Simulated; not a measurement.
Seven cases of bond dissociation energy of first-row species (electronic energies, kcal/mol); geometries: B3LYP-D3(BJ)/def2-TZVP. The cases were drawn at random from those of this class that have a high level and all functionals, leaving out states under which another spin lies or may lie. Left out are anions, K, Ca, elements past Kr, ionisation of Li, Na and Mg, pi-pi* triplets of linear molecules and other triplets made from a closed-shell parent. Runs that doubt their state, and full CI more than 15 mEh from coupled cluster, are set aside; a case stays where another high level and all functionals remain. AFQMC serves as high level only in triple zeta or larger, with a steady walk, a bar under 0.8 kcal/mol and agreement with other high levels or trials where they ran; where none ran, an unstable determinant or (outside 3d species) a high T1 diagnostic also bars it, so strongly correlated cases are thinned. No case was kept or dropped by the size of a functional's miss. High levels with a bar over 0.5 kcal/mol are left out too, and the seventh case lies inside the range of the six. Affinities count positive where energy is released, gaps as the second state minus the first. r2SCAN is by the program in def2-TZVPD. High levels: P = CCSD(T)/CBS(cc-pVQZ,cc-pV5Z) + [CCSDT(Q) - CCSD(T)]/cc-pVDZ + core + X2C; Q = CCSD(T)/CBS(cc-pVTZ,cc-pVQZ) + [CCSDT(Q) - CCSD(T)]/cc-pVDZ + core + X2C. Open shells are spin-unrestricted; no spin-orbit coupling. CBS(X,Y): correlation extrapolated as X^-3, Hartree-Fock from the larger set (Q,5: extrapolated as (X+1)exp(-9√X)). A bracket is a step between two methods taken in the basis named. The functionals are non-relativistic, so their misses hold any scalar relativity. '+ core + X2C': CCSD(T) terms for core correlation (cc-pwCVTZ) and scalar relativity (cc-pVTZ-DK). Where a partner has so few electrons that a lower coupled-cluster level is exact, that level stands in. The restricted determinant of C4H6 (C=CC=C, singlet) is unstable towards broken spin symmetry in at least one set run. The UHF reference of C2H2F (C=[C]F, doublet) is spin-contaminated (<S^2> up to 0.18 over the pure value in the sets run). The UHF reference of C2H4N ([CH2]N=C, doublet) is spin-contaminated (<S^2> up to 0.21 over the pure value in the sets run). The UHF reference of C2H3O ([CH2]C=O, doublet) is spin-contaminated (<S^2> up to 0.18 over the pure value in the sets run). The UHF reference of C2H3 ([CH]=C, doublet) is spin-contaminated (<S^2> up to 0.19 over the pure value in the sets run).

| case | r2SCAN | level | high level |
|---|---|---|---|
| C2H3F (fluoroethene, SMILES C=CF) → C2H2F (SMILES C=[C]F, doublet) + H (doublet) | 113.0 | P | 119.4 |
| CHF3 (SMILES FC(F)F) → CHF2 (SMILES F[CH]F, doublet) + F (doublet) | 125.7 | P | 130.6 |
| C2H5N (N-methylmethanimine, SMILES C=NC) → C2H4N (SMILES [CH2]N=C, doublet) + H (doublet) | 88.4 | Q | 96.5 |
| CH2BF3 (SMILES BC(F)(F)F) → BH2 (SMILES [BH2], doublet) + CF3 (SMILES F[C](F)F, doublet) | 98.8 | Q | 107.6 |
| C3H6O (SMILES CCC=O) → CH3 (SMILES [CH3], doublet) + C2H3O (SMILES [CH2]C=O, doublet) | 80.3 | Q | 89.9 |
| C4H6 (SMILES C=CC=C) → 2 C2H3 (SMILES [CH]=C, doublet) | 113.9 | Q | 121.5 |
| C2H4O2 (methyl formate, SMILES COC=O) → CHO (SMILES [CH]=O, doublet) + CH3O (SMILES C[O], doublet) | 101.0 | Q | withheld |

Question: Fit a straight line from r2SCAN to the high level over the first six rows by least squares, predict the seventh, and compare with the calculation.

Answer: Means: r2SCAN 103.35, high level 110.92. Sxx = 1479.46, Sxy = 1348.49, slope 0.9115, intercept +16.71 kcal/mol; residual standard deviation 0.8 kcal/mol. Seventh row: 0.9115·(101.0) +16.71 = 108.8 kcal/mol. The calculation gave 107.3 kcal/mol: the line differs from it by +1.5, r2SCAN itself by -6.3.
